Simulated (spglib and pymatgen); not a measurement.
## Sm2AlGe6 structure problem

Sm₂AlGe₆: monoclinic, a = 8.3691 Å, b = 8.6901 Å, c = 10.6194 Å, α = 90.00°, β = 101.86°, γ = 90.00°.

Question: Give the spacings of the planes (3 3 -2) and (-1 0 1) and the angle between them.

Answer: d(3 3 -2) = 1.956 Å, d(-1 0 1) = 7.191 Å, angle between normals 136.0°; both lie in the zone [3 -1 3].

Question: Compute d for (112) and (032) and their interplanar angle.

Answer: d(112) = 3.655 Å, d(032) = 2.530 Å, angle between normals 41.0°; both lie in the zone [-4 -2 3].

Question: Compute d for (3 0 -1) and (0 3 -2) and their interplanar angle.

Answer: d(3 0 -1) = 2.785 Å, d(0 3 -2) = 2.530 Å, angle between normals 88.4°; both lie in the zone [123].

Coordinates from mp-1005753 of the Materials Project (computed, not measured). Analysis: spglib and pymatgen, 0.01 Å.
